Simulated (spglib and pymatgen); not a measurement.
```cif
data_Cl24F16Sb8
_chemical_formula_sum 'Sb8 Cl24 F16'
_space_group_name_H-M_alt 'I-4'
_space_group_IT_number 82
_space_group_name_Hall 'I -4'
_cell_length_a 13.04829
_cell_length_b 13.04829
_cell_length_c 7.10596
_cell_angle_alpha 90.000
_cell_angle_beta 90.000
_cell_angle_gamma 90.000
loop_
_atom_site_label
_atom_site_type_symbol
_atom_site_symmetry_multiplicity
_atom_site_Wyckoff_symbol
_atom_site_fract_x
_atom_site_fract_y
_atom_site_fract_z
_atom_site_occupancy
Sb1 Sb 8 g 0.28120 0.45369 0.01668 1
Cl1 Cl 8 g 0.19999 0.29796 0.00475 1
Cl2 Cl 8 g 0.14255 0.56221 0.01064 1
Cl3 Cl 8 g 0.04049 0.81586 0.16602 1
F1 F 8 g 0.19972 0.04026 0.25409 1
F2 F 8 g 0.07787 0.11979 0.49750 1
```

### Question
List the strongest reflections for neutron radiation (λ = 1.5401 Å).

### Answer
Simulated powder pattern, neutron, λ = 1.5401 Å (kinematic, ideal powder, no thermal factors, coherent scattering alone; the 30 strongest lines at most, above 1 %, up to 2θ = 90°):

| 2θ (°) | d (Å) | I/Imax (%) | hkl |
|---|---|---|---|
| 14.18 | 6.241 | 44 | (101) |
| 19.22 | 4.613 | 26 | (220) |
| 25.03 | 3.553 | 38 | (002) |
| 27.63 | 3.225 | 52 | (321)+(231) |
| 29.00 | 3.076 | 33 | (330) |
| 30.61 | 2.918 | 75 | (240)+(420) |
| 30.90 | 2.891 | 100 | (411)+(141) |
| 33.24 | 2.692 | 44 | (132)+(312) |
| 38.59 | 2.331 | 44 | (103) |
| 40.26 | 2.238 | 57 | (350)+(530) |
| 43.54 | 2.076 | 46 | (512)+(152) |
| 45.73 | 1.982 | 58 | (233)+(323) |
| 46.30 | 1.959 | 33 | (451)+(541) |
| 47.99 | 1.894 | 46 | (352)+(532) |
| 48.47 | 1.876 | 22 | (631)+(361) |
| 50.37 | 1.809 | 39 | (460)+(640) |
| 51.38 | 1.776 | 24 | (004) |
| 53.42 | 1.713 | 29 | (730)+(370) |
| 57.93 | 1.590 | 29 | (613)+(163) |
| 58.42 | 1.578 | 27 | (181)+(741) |
| 59.80 | 1.545 | 41 | (453)+(543) |
| 61.63 | 1.503 | 33 | (363)+(633) |
| 64.38 | 1.445 | 38 | (282)+(822) |
| 67.21 | 1.391 | 44 | (354)+(534) |
| 67.39 | 1.388 | 24 | (921)+(671) |
| 72.88 | 1.296 | 25 | (415)+(145) |
| 78.67 | 1.215 | 42 | (923)+(293) |
| 79.54 | 1.204 | 21 | (10 2 2)+(2 10 2) |
| 81.34 | 1.182 | 23 | (824)+(284) |
| 82.69 | 1.166 | 23 | (455)+(545) |

The structure is the DFT-relaxed one (GGA, GGA+U or r2SCAN) of Materials Project entry mp-29391. Analysis: spglib and pymatgen, 0.01 Å.
